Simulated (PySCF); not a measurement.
Computed shifts of a molecule C3H7NOSi, HF/pcSseg-1 (PySCF), GIAO, gas phase, equivalent atoms averaged, in ppm (number of nuclei): ¹³C: 153.2 (1), 109.5 (1), 39.2 (1). ²⁹Si: -35.7 (1). ¹⁵N: 11.6 (1). ¹H: 6.76 (1), 4.83 (1), 4.73 (1), 4.67 (1), 3.67 (2), 0.53 (1). References: ¹³C against TMS (σ = 192.6 ppm); ¹⁷O against H2O (σ = 333.0 ppm); ²⁹Si against TMS (σ = 393.8 ppm); ¹⁵N against NH3 (σ = 267.3 ppm); ¹H against TMS (σ = 31.99 ppm), references at their B3LYP-D3(BJ)/def2-TZVP geometries, non-relativistic. Geometry optimised at B3LYP-D3(BJ)/def2-SVP. Other conformers were not sampled.

Task: Identify the compound among the candidates.
A) N#CCC[SiH2]O
B) C1=CO[SiH2]NC1
C) N[Si@]1(O)C=CC1
D) CN1C=CO[SiH2]1

Result: B, C1=CO[SiH2]NC1
